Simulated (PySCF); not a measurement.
H3GeO4, doublet, geometry from GFN2-xTB. Base run: PySCF with B3LYP/STO-3G.

Geometry (Å):
```xyz
8

O     -1.5034     0.7482     0.1041
Ge     0.0038     0.0547     0.0807
O     -0.4751    -0.8828    -1.3553
O      1.3739     0.9965    -0.3308
O      0.4297    -0.9920     1.3542
H     -1.3267    -1.3206    -1.3092
H      1.2466     1.6425    -1.0243
H      1.3598    -1.0306     1.5742
```
Charge 0, spin multiplicity 2.
Orbitals are unrestricted.
All else is at PySCF's defaults.
Base energy -2351.45638 Eh.

Each row names what was changed in the base input (with any setting that the change needs).

| change | ΔE vs base (kcal/mol) | <S^2> | SCF cycles | outcome |
|---|---|---|---|---|
| base | 0.000 | 0.755 | 13 | converged |
| charge = 0; multiplicity = 6; reference = restricted open-shell | - | - | 50 | not converged |
| charge = 1; multiplicity = 3; reference = restricted open-shell | - | - | 50 | not converged |
| charge = 0; multiplicity = 6 | 345.2 | 8.759 | 36 | converged |
| charge = 2; multiplicity = 2 | 483.3 | 1.775 | 30 | converged |
| charge = -1; multiplicity = 1 | 89.5 | 0.000 | 11 | converged |
| charge = 0; multiplicity = 4 | 148.2 | 3.765 | 41 | converged |
| charge = 1; multiplicity = 1 | 181.6 | 0.000 | 22 | converged |
| reference = restricted open-shell | 0.615 | 0.750 | 16 | converged |
| charge = 1; multiplicity = 3 | ___ | ___ | 26 | converged |
| charge = 2; multiplicity = 2; reference = restricted open-shell | - | - | 50 | not converged |

Q: What belongs in the gaps?

A: 
- charge = 1; multiplicity = 3, ΔE vs base (kcal/mol): 147.8
- charge = 1; multiplicity = 3, <S^2>: 2.014

Open shells are given as the SCF converged; they aren't shown to be the lowest states, and a large step between rows can be another state.

All states are at the same geometry, so the differences are vertical. Another spin state of an ion may lie lower. Anions depend strongly on diffuse functions, and one that lies above the neutral species isn't bound at this level. A row whose <S^2> is well above S(S+1) is a mixture of spin states.
